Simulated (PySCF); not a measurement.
Gas-phase reaction: 2 IF5 + Br2 → 2 IBr + 5 F2

Energies from PySCF, thermal terms from the rigid-rotor harmonic-oscillator model, ideal gas at 1 bar. † marks an energy on the PBE0/def2-TZVP geometry and frequencies; other levels use their own. All species are closed-shell singlets. B3LYP is the form with VWN-RPA correlation. I: scalar-relativistic def2 core potential, no spin-orbit coupling. Br: all electrons, no relativistic terms. The harmonic model lacks anharmonicity and excited electronic states, which grow with temperature; levels with a mode under 35 cm⁻¹ are left out.

ΔH° and ΔS° at 298 K: B3LYP/def2-TZVP† 1668 kJ, 606 J/K; M06-2X/def2-TZVP† 1709 kJ, 606 J/K; PBE/def2-SVP 1495 kJ, 588 J/K; PBE0/def2-TZVP 1712 kJ, 606 J/K.

Q: With the heat capacities included, give log10 K (1 bar) at 500, 800, 1200, 1600, 1800 K from B3LYP/def2-TZVP†, M06-2X/def2-TZVP†, PBE/def2-SVP, PBE0/def2-TZVP.

A: 
```tsv
T (K)	B3LYP/def2-TZVP†	M06-2X/def2-TZVP†	PBE/def2-SVP	PBE0/def2-TZVP
500	-142.8	-147.1	-125.6	-147.4
800	-77.9	-80.6	-67.5	-80.8
1200	-42.1	-43.9	-35.6	-44.1
1600	-24.4	-25.8	-19.8	-25.9
1800	-18.6	-19.8	-14.6	-19.9
```
